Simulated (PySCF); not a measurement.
B3LYP has the VWN-RPA correlation part, as in Gaussian. Excitations are Tamm–Dancoff values on a coarser integration grid. The basis has no diffuse functions, so Rydberg states are missing or too high.

Cartesian coordinates (Å):
SMILES: c1(ccccc1)/C(C=C)=C/[SiH3]
```xyz
23

C      1.3542    -2.0029     1.0670
C      1.7052    -0.7851     0.6242
C      0.8221     0.1975    -0.0226
C      1.3309     1.2878    -0.6547
Si     3.1403     1.7414    -0.8422
C     -0.6521    -0.0280     0.0091
C     -1.3259    -0.2508     1.2230
C     -2.7116    -0.4149     1.2491
C     -3.4483    -0.3714     0.0617
C     -2.7893    -0.1570    -1.1516
C     -1.4039     0.0156    -1.1767
H      2.0956    -2.6695     1.5140
H      0.3300    -2.3743     0.9883
H      2.7552    -0.4869     0.7206
H      0.6056     1.9779    -1.1015
H      3.2301     3.0207    -1.6029
H      3.8057     1.9309     0.4829
H      3.9098     0.6942    -1.5797
H     -0.7566    -0.2780     2.1541
H     -3.2200    -0.5743     2.2032
H     -4.5325    -0.5054     0.0825
H     -3.3561    -0.1280    -2.0854
H     -0.8883     0.1731    -2.1265
```
Charge 0, multiplicity 1.

**Question.** What is the computed S1–T1 gap (TDA), HOMO–LUMO gap, HOMO, total energy and S1 excitation (TDA) (B3LYP-D3(BJ)/def2-TZVP // B3LYP-D3(BJ)/def2-SVP (PySCF))?

**Answer.** 
- S1–T1 gap (TDA) = 1.70 eV
- HOMO–LUMO gap = 4.78 eV
- HOMO = -6.48 eV
- total energy = -677.9596 Ha
- S1 excitation (TDA) = 4.57 eV
